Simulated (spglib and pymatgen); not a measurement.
# Li5Ni9As7 in P-6

Space group P-6 (No. 174); a = 9.3000 Å, b = 9.3000 Å, c = 3.7611 Å, α = 90.00°, β = 90.00°, γ = 120.00°

| atom | site | symmetry | x | y | z |
|---|---|---|---|---|---|
| Li | 3j | m.. | 0.1009 | 0.2139 | 0.0000 |
| Li | 1f | -6.. | 0.6667 | 0.3333 | 0.5000 |
| Li | 1c | -6.. | 0.3333 | 0.6667 | 0.0000 |
| Ni | 3j | m.. | 0.6089 | 0.0417 | 0.0000 |
| Ni | 3k | m.. | 0.2907 | 0.1716 | 0.5000 |
| Ni | 3k | m.. | 0.0464 | 0.4276 | 0.5000 |
| As | 3k | m.. | 0.2957 | 0.4235 | 0.5000 |
| As | 1b | -6.. | 0.0000 | 0.0000 | 0.5000 |
| As | 3j | m.. | 0.4172 | 0.1297 | 0.0000 |

The cell is strained by -2 % along [001]; perpendicular directions and fractional coordinates are kept.

Question: Which space group has the crystal after this change?

Answer: Hexagonal, point group -6 (order 6, from 6), Pearson symbol hP21. (No energy is implied.) Sites in one of the equivalent settings:

Space group P-6 (No. 174); a = 9.300 Å, b = 9.300 Å, c = 3.686 Å, α = 90.00°, β = 90.00°, γ = 120.00°

```json
[
 {"atom": "Li", "site": "3j", "symmetry": "m..", "x": "0.1009", "y": "0.2139", "z": "0.0000"},
 {"atom": "Li", "site": "1f", "symmetry": "-6..", "x": "0.6667", "y": "0.3333", "z": "0.5000"},
 {"atom": "Li", "site": "1c", "symmetry": "-6..", "x": "0.3333", "y": "0.6667", "z": "0.0000"},
 {"atom": "Ni", "site": "3j", "symmetry": "m..", "x": "0.6089", "y": "0.0417", "z": "0.0000"},
 {"atom": "Ni", "site": "3k", "symmetry": "m..", "x": "0.2907", "y": "0.1716", "z": "0.5000"},
 {"atom": "Ni", "site": "3k", "symmetry": "m..", "x": "0.0464", "y": "0.4276", "z": "0.5000"},
 {"atom": "As", "site": "3k", "symmetry": "m..", "x": "0.2957", "y": "0.4235", "z": "0.5000"},
 {"atom": "As", "site": "1b", "symmetry": "-6..", "x": "0.0000", "y": "0.0000", "z": "0.5000"},
 {"atom": "As", "site": "3j", "symmetry": "m..", "x": "0.4172", "y": "0.1297", "z": "0.0000"}
]
```

Coordinates from mp-1211146 of the Materials Project (computed, not measured). Analysis: spglib and pymatgen, 0.01 Å.
